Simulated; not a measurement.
Species: AlF2, charge -1, multiplicity 1. 
Structure (B3LYP-D3(BJ)/def2-TZVP minimum search):
```xyz
3

Al     0.6155    -0.0611    -0.1731
F     -0.5876     1.0596    -0.7422
F     -0.3015    -0.9714     0.9922
```
Charge -1, spin multiplicity 1.

Parts of the frozen-core correlation energy in STO-3G (hartree). Frozen orbitals: 7; correlated occupied orbitals by spin: 9 and 9; virtual: 3 and 3. No spin-orbit coupling. No relativistic terms.

```tsv
term	value
reference (HF)	-434.87740
MP2 opposite-spin	-0.03740
MP2 same-spin	-0.00730
CCSD correlation	-0.05570
(T)	-0.00388
FCI minus CCSD(T)	-0.00033
T1 diagnostic	0.013
largest doubles amplitude	0.107
```
